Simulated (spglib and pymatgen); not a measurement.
CaO₂ in I4/mmm

Space group I4/mmm (No. 139); a = 3.280 Å, b = 3.280 Å, c = 6.715 Å, α = 90.00°, β = 90.00°, γ = 90.00°

| atom | site | symmetry | x | y | z |
|---|---|---|---|---|---|
| Ca | 2b | 4/mmm | 0.0000 | 0.0000 | 0.5000 |
| O | 4e | 4mm | 0.0000 | 0.0000 | 0.1120 |

Do the factor-group analysis of the Γ-point phonons.

Point group 4/mmm, 3 atoms in the primitive cell, 9 modes. Γ = A1g + Eg + 2A2u + 2Eu. Acoustic: A2u + Eu. IR active: A2u + Eu. Raman active: A1g + Eg. Silent: none. (Labels as in phonopy's character tables, standard setting.)

Structure: Materials Project mp-634859, relaxed with DFT. Analysis: spglib and pymatgen, 0.01 Å.
